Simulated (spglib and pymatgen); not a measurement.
The cell below is in an arbitrary setting: basis, origin, orientation and order of atoms are not standard.

```xyz
24
Lattice="0.0000 4.1057 0.0000 0.0000 0.0000 -11.1398 -11.2115 0.0000 11.1398" Properties=species:S:1:pos:R:3 pbc="T T T"
Er    -2.6016     3.9866    -2.4135
Er    -5.2763     1.9338    -3.6576
Er    -1.4657     1.9338     0.3304
Er    -8.2074     3.9866     1.9123
Er   -10.1990     3.9866     9.5203
Er    -6.4122     3.9866     4.7382
Er    -7.0715     1.9338    -0.8317
Er    -8.8904     1.9338     6.6881
Er   -10.8820     1.9338     3.1563
Er    -4.5933     3.9866     1.1182
Er    -3.2846     1.9338    -7.1894
Er    -0.8064     3.9866    -5.2395
Ge    -6.0957     1.9338     2.5808
Ge    -7.3880     3.9866    -2.9891
Ge    -3.7470     3.9866    -5.1249
Ge    -0.4899     1.9338    -3.0820
Ge    -9.7367     1.9338     0.4450
Ge    -4.1309     1.9338    -0.9463
Ge    -9.3528     3.9866     4.6236
Ge    -1.7822     3.9866    -8.6519
Ni    -8.0991     1.9338     4.0238
Ni    -5.3846     3.9866    -1.5461
Ni   -10.9903     3.9866     1.0448
Ni    -2.4933     1.9338    -4.5251
```

Task: Determine the space group and list the independent atoms.

Result: Orthorhombic, point group mmm, Pearson symbol oP24; the primitive cell holds 24 atoms. Sites, in one of the equivalent choices of origin:

Space group Pnma (No. 62); a = 11.2115 Å, b = 4.1057 Å, c = 11.1398 Å, α = β = γ = 90.00°

```csv
atom,site,symmetry,x,y,z
Er,4c,.m.,0.0584,0.2500,0.3729
Er,4c,.m.,0.2206,0.2500,0.6978
Er,4c,.m.,0.3807,0.2500,0.4442
Ni,4c,.m.,0.1289,0.2500,0.1337
Ge,4c,.m.,0.0171,0.7500,0.1876
Ge,4c,.m.,0.3076,0.2500,0.0042
```

Structure: Materials Project mp-1213162, relaxed with DFT. (spglib and pymatgen; tolerance 0.01 Å.)
